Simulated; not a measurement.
## How NaScTe2 absorbs and reflects light: ground state and bands

DFT, PBE, plane-wave PAW, default files, scalar-relativistic, ground state.

First the ground state: is it a metal or has it a gap?

input.yaml reads:

```yaml
crystal:
  lattice:
    - [2.1108501197, 1.2186998848, 7.51147]
    - [-2.1108501197, 1.2186998848, 7.51147]
    - [0.0, -2.4373997696, 7.51147]
  atoms:
    - { symbol: Te, position: [0.7599, 0.7599, 0.7599] }
    - { symbol: Te, position: [0.2401, 0.2401, 0.2401] }
    - { symbol: Sc, position: [0.5, 0.5, 0.5] }
    - { symbol: Na, position: [0.0, 0.0, 0.0] }
kpoints:
  mp_grid: { grid: [6, 6, 6] }
  band_path:
    path:
      - [[0.0, 0.0, 0.0], [0.5, 0.0, 0.0], [0.5, 0.18421567, -0.18421567]]
      - [[0.81578433, 0.5, 0.18421567], [0.5, 0.5, 0.5], [0.0, 0.0, 0.0], [0.34210783, 0.0, -0.34210783]]
      - [[0.65789217, 0.34210783, 0.0], [0.5, 0.5, 0.0], [0.65789217, 0.65789217, 0.18421567], [0.5, 0.5, 0.5]]
      - [[0.5, 0.0, 0.0], [0.81578433, 0.34210783, 0.34210783]]
    npoints: 6
scf:
  occupations: { method: fermi_dirac, width: 0.05 }
  n_extra_bands: 8
hamiltonian:
  xc: pbe
  pseudopotentials: { kind: paw }
output:
  forces: true
  stress: true
  populations: true
  write_bands: true
  write_density: true
  write_potential: true
  elf: true
  volumetric_format: npy
```

Command:

```bash
$ dft run input.yaml --threads 4 --pin off --max-ram 8192MiB --backend cpu --events-out ev --progress --plain --runs-dir out
```

Q: Predict the electronic bands.

The 52 valence electrons fill 26 bands exactly, which allows a gap.

ELF in the ac plane of the conventional cell at fractional y = 0.000, with atoms of Te and Sc and Na within 0.2 Å of it. It is the smooth field of the valence electrons, not physical close to the nuclei.

Valence density in the ac plane of the conventional cell at fractional y = 0.000, with atoms of Te and Sc and Na within 0.2 Å of it.

Read-outs, printed or worked out from the files:

| Property | Result |
| --- | --- |
| volume | 115.9 Å³ |
| gap on the path | 0.6609 eV |
| least direct gap on the path | 1.215 eV |

The electronic bands at the labelled points (eV, zero at the Fermi level; v1 is the highest filled band, c1 the lowest empty one):

```csv
point,v4,v3,v2,v1,c1,c2,c3,c4
Γ,-2.00,-0.86,-0.33,-0.33,0.89,0.89,0.99,2.74
halfway,-2.62,-2.00,-1.18,-1.17,0.72,1.47,1.47,2.14
L,-2.63,-2.32,-2.05,-1.62,0.55,1.54,1.63,2.57
halfway,-2.89,-2.47,-2.22,-2.17,1.04,1.54,1.57,1.99
B1,-3.32,-2.70,-2.13,-2.04,1.14,1.42,1.57,2.17
jump to B,-3.32,-2.70,-2.13,-2.04,1.14,1.42,1.57,2.17
halfway,-2.41,-2.11,-1.75,-1.38,1.00,1.06,1.75,2.16
Z,-1.97,-1.97,-0.43,-0.43,0.89,0.89,1.22,2.87
halfway,-1.98,-1.65,-0.38,-0.38,0.89,0.89,1.17,2.82
Γ,-2.00,-0.86,-0.33,-0.33,0.89,0.89,0.99,2.74
halfway,-2.95,-2.22,-1.64,-1.30,0.99,1.39,1.59,1.86
X,-3.47,-2.69,-2.15,-2.06,1.14,1.46,1.55,2.12
jump to Q,-3.47,-2.69,-2.15,-2.06,1.14,1.46,1.55,2.12
halfway,-2.58,-2.32,-1.99,-1.98,0.73,1.51,1.57,2.40
F,-2.05,-2.03,-1.97,-1.73,0.33,1.54,1.64,2.49
halfway,-2.09,-2.04,-1.97,-1.73,0.34,1.54,1.64,2.54
P1,-2.19,-2.07,-1.99,-1.70,0.38,1.54,1.63,2.65
halfway,-2.31,-1.95,-1.55,-1.21,0.65,1.42,1.61,2.00
Z,-1.97,-1.97,-0.43,-0.43,0.89,0.89,1.22,2.87
jump to L,-2.63,-2.32,-2.05,-1.62,0.55,1.54,1.63,2.57
halfway,-2.48,-2.23,-2.03,-1.65,0.50,1.54,1.63,2.60
P,-2.19,-2.07,-1.99,-1.70,0.38,1.54,1.63,2.65
```

Values, 24 rows by 14 columns, each cell a mean:
```
0.39 0.39 0.24 0.08 0.12 0.25 0.32 0.33 0.29 0.18 0.07 0.13 0.33 0.40
0.03 0.05 0.14 0.33 0.54 0.65 0.69 0.69 0.68 0.62 0.45 0.23 0.08 0.04
0.04 0.08 0.20 0.41 0.60 0.69 0.71 0.71 0.71 0.67 0.52 0.30 0.12 0.05
0.19 0.18 0.18 0.19 0.22 0.26 0.27 0.28 0.27 0.24 0.20 0.18 0.18 0.19
0.51 0.54 0.58 0.57 0.42 0.21 0.07 0.05 0.13 0.31 0.50 0.58 0.56 0.52
0.06 0.15 0.38 0.57 0.67 0.54 0.24 0.15 0.37 0.64 0.64 0.49 0.26 0.09
0.40 0.47 0.59 0.67 0.64 0.41 0.15 0.09 0.25 0.53 0.68 0.64 0.54 0.43
0.57 0.54 0.47 0.33 0.17 0.06 0.02 0.02 0.03 0.10 0.25 0.41 0.51 0.56
0.05 0.05 0.06 0.10 0.15 0.18 0.19 0.19 0.19 0.17 0.13 0.08 0.05 0.05
0.05 0.09 0.20 0.39 0.56 0.65 0.68 0.68 0.67 0.62 0.49 0.30 0.14 0.07
0.10 0.11 0.20 0.41 0.61 0.68 0.66 0.65 0.67 0.65 0.53 0.31 0.16 0.10
0.42 0.58 0.49 0.20 0.18 0.31 0.38 0.38 0.36 0.25 0.16 0.33 0.58 0.51
0.46 0.52 0.40 0.21 0.26 0.40 0.46 0.47 0.44 0.34 0.20 0.27 0.48 0.50
0.07 0.10 0.24 0.45 0.63 0.68 0.66 0.65 0.68 0.68 0.57 0.35 0.15 0.07
0.05 0.08 0.18 0.34 0.51 0.61 0.64 0.65 0.63 0.58 0.44 0.25 0.11 0.05
0.09 0.08 0.07 0.08 0.10 0.11 0.11 0.11 0.11 0.10 0.09 0.07 0.07 0.09
0.65 0.63 0.58 0.45 0.26 0.10 0.03 0.02 0.05 0.17 0.35 0.52 0.61 0.64
0.29 0.37 0.52 0.64 0.66 0.46 0.18 0.11 0.30 0.58 0.67 0.59 0.45 0.32
0.12 0.20 0.41 0.59 0.67 0.52 0.22 0.14 0.35 0.62 0.66 0.52 0.31 0.15
0.52 0.53 0.54 0.48 0.33 0.15 0.06 0.05 0.09 0.22 0.41 0.53 0.54 0.53
0.12 0.12 0.14 0.21 0.29 0.36 0.39 0.39 0.38 0.33 0.26 0.17 0.13 0.12
0.04 0.07 0.20 0.42 0.62 0.71 0.72 0.71 0.71 0.67 0.54 0.32 0.13 0.05
0.05 0.05 0.10 0.27 0.49 0.63 0.67 0.68 0.65 0.57 0.39 0.19 0.08 0.05
0.40 0.47 0.32 0.08 0.07 0.16 0.22 0.23 0.20 0.12 0.05 0.18 0.42 0.44
```

Values in e/Å³, 24 rows by 14 columns, each cell a mean:
```
 6  3  0  0  0  0  0  0  0  0  0  0  1  5
 0  0  0  0  0  0  0  0  0  0  0  0  0  0
 0  0  0  0  0  0  0  0  0  0  0  0  0  0
 0  0  0  0  0  0  0  0  0  0  0  0  0  0
 1  1  0  0  0  0  0  0  0  0  0  0  0  1
12  7  2  1  0  0  0  0  0  0  0  1  4 10
 3  2  1  0  0  0  0  0  0  0  0  0  1  3
 0  0  0  0  0  0  0  0  0  0  0  0  0  0
 0  0  0  0  0  0  0  0  0  0  0  0  0  0
 0  0  0  0  0  0  0  0  0  0  0  0  0  0
 0  0  0  0  0  0  0  0  0  0  0  0  0  0
 5  4  1  0  0  0  0  0  0  0  0  1  2  5
 4  3  1  0  0  0  0  0  0  0  0  0  2  3
 0  0  0  0  0  0  0  0  0  0  0  0  0  0
 0  0  0  0  0  0  0  0  0  0  0  0  0  0
 0  0  0  0  0  0  0  0  0  0  0  0  0  0
 0  0  0  0  0  0  0  0  0  0  0  0  0  0
 6  3  1  0  0  0  0  0  0  0  0  1  2  5
10  6  2  1  0  0  0  0  0  0  0  1  3  8
 0  0  0  0  0  0  0  0  0  0  0  0  0  0
 0  0  0  0  0  0  0  0  0  0  0  0  0  0
 0  0  0  0  0  0  0  0  0  0  0  0  0  0
 0  0  0  0  0  0  0  0  0  0  0  0  0  0
 9  5  1  0  0  0  0  0  0  0  0  0  2  7
```

Wall times in the study that this comes from, which may hold more runs than are used here (PBE, NaScTe2, 4 atoms, k-mesh 6×6×6, cutoff 420 eV), all on 4 threads of AMD EPYC 7R43 (Zen 3), shared host:

| run | dense mesh | wall time |
| --- | --- | --- |
| SCF and bands | – | 3.8 s |
| SCF and optical response | 10×10×10 | 1.8 min |
| dielectric response | – | 3 min |

[Logs are printed without paths, hosts, clocks, repeated set-up lines and the standing remarks that a program may print on its own settings, such as how far it seeks lower states.]

[Hosts, paths, dates, database ids (printed as entryN), source tags and the programs' standing remarks are cut or masked in the printed files.]
